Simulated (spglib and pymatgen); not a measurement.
## Ba3Sr: one structure

```cif
data_Ba6Sr2
_chemical_formula_sum 'Ba6 Sr2'
_space_group_name_H-M_alt 'P63/mmc'
_space_group_IT_number 194
_space_group_name_Hall '-P 6c 2c'
_cell_length_a 9.08947
_cell_length_b 9.08947
_cell_length_c 7.22862
_cell_angle_alpha 90.000
_cell_angle_beta 90.000
_cell_angle_gamma 120.000
loop_
_atom_site_label
_atom_site_type_symbol
_atom_site_symmetry_multiplicity
_atom_site_Wyckoff_symbol
_atom_site_fract_x
_atom_site_fract_y
_atom_site_fract_z
_atom_site_occupancy
Ba1 Ba 6 h 0.16901 0.33801 0.25000 1
Sr1 Sr 2 d 0.66667 0.33333 0.25000 1
```

Problem. Compute the powder pattern for neutron radiation (λ = 1.5401 Å).

Solution. Simulated powder pattern, neutron, λ = 1.5401 Å (kinematic, ideal powder, no thermal factors, coherent scattering alone; the 30 strongest lines at most, above 1 %, up to 2θ = 90°):

```json
[
 {"2θ (°)": "16.63", "d (Å)": "5.324", "I/Imax (%)": "1.5", "hkl": "(1 0 -1 1)"},
 {"2θ (°)": "22.57", "d (Å)": "3.936", "I/Imax (%)": "21", "hkl": "(2 0 -2 0)"},
 {"2θ (°)": "24.60", "d (Å)": "3.614", "I/Imax (%)": "24", "hkl": "(0002)"},
 {"2θ (°)": "25.74", "d (Å)": "3.457", "I/Imax (%)": "100", "hkl": "(2 0 -2 1)"},
 {"2θ (°)": "32.51", "d (Å)": "2.751", "I/Imax (%)": "1.4", "hkl": "(2 1 -3 1)"},
 {"2θ (°)": "33.63", "d (Å)": "2.662", "I/Imax (%)": "20", "hkl": "(2 0 -2 2)"},
 {"2θ (°)": "39.62", "d (Å)": "2.272", "I/Imax (%)": "30", "hkl": "(2 2 -4 0)"},
 {"2θ (°)": "44.01", "d (Å)": "2.055", "I/Imax (%)": "37", "hkl": "(2 0 -2 3)"},
 {"2θ (°)": "46.07", "d (Å)": "1.968", "I/Imax (%)": "5.7", "hkl": "(4 0 -4 0)"},
 {"2θ (°)": "47.19", "d (Å)": "1.924", "I/Imax (%)": "44", "hkl": "(2 2 -4 2)"},
 {"2θ (°)": "47.85", "d (Å)": "1.899", "I/Imax (%)": "32", "hkl": "(4 0 -4 1)"},
 {"2θ (°)": "50.44", "d (Å)": "1.807", "I/Imax (%)": "6.6", "hkl": "(0004)"},
 {"2θ (°)": "52.92", "d (Å)": "1.728", "I/Imax (%)": "9.0", "hkl": "(4 0 -4 2)"},
 {"2θ (°)": "55.92", "d (Å)": "1.642", "I/Imax (%)": "8.3", "hkl": "(2 0 -2 4)"},
 {"2θ (°)": "60.69", "d (Å)": "1.524", "I/Imax (%)": "22", "hkl": "(4 0 -4 3)"},
 {"2θ (°)": "62.35", "d (Å)": "1.488", "I/Imax (%)": "7.0", "hkl": "(4 2 -6 0)"},
 {"2θ (°)": "63.81", "d (Å)": "1.457", "I/Imax (%)": "41", "hkl": "(4 2 -6 1)"},
 {"2θ (°)": "65.97", "d (Å)": "1.414", "I/Imax (%)": "26", "hkl": "(2 2 -4 4)"},
 {"2θ (°)": "68.08", "d (Å)": "1.376", "I/Imax (%)": "12", "hkl": "(4 2 -6 2)"},
 {"2θ (°)": "69.14", "d (Å)": "1.357", "I/Imax (%)": "18", "hkl": "(2 0 -2 5)"},
 {"2θ (°)": "70.69", "d (Å)": "1.331", "I/Imax (%)": "5.9", "hkl": "(4 0 -4 4)"},
 {"2θ (°)": "71.88", "d (Å)": "1.312", "I/Imax (%)": "11", "hkl": "(6 0 -6 0)"},
 {"2θ (°)": "74.94", "d (Å)": "1.266", "I/Imax (%)": "33", "hkl": "(4 2 -6 3)"},
 {"2θ (°)": "77.28", "d (Å)": "1.233", "I/Imax (%)": "21", "hkl": "(6 0 -6 2)"},
 {"2θ (°)": "79.46", "d (Å)": "1.205", "I/Imax (%)": "3.4", "hkl": "(0006)"},
 {"2θ (°)": "82.74", "d (Å)": "1.165", "I/Imax (%)": "15", "hkl": "(4 0 -4 5)"},
 {"2θ (°)": "83.89", "d (Å)": "1.152", "I/Imax (%)": "4.9", "hkl": "(2 0 -2 6)"},
 {"2θ (°)": "84.21", "d (Å)": "1.149", "I/Imax (%)": "9.6", "hkl": "(4 2 -6 4)"},
 {"2θ (°)": "85.34", "d (Å)": "1.136", "I/Imax (%)": "9.4", "hkl": "(4 4 -8 0)"},
 {"2θ (°)": "89.73", "d (Å)": "1.092", "I/Imax (%)": "4.5", "hkl": "(6 2 -8 0)"}
]
```

The structure is the DFT-relaxed one (GGA, GGA+U or r2SCAN) of Materials Project entry mp-1183369. By spglib and pymatgen, symprec 0.01 Å.
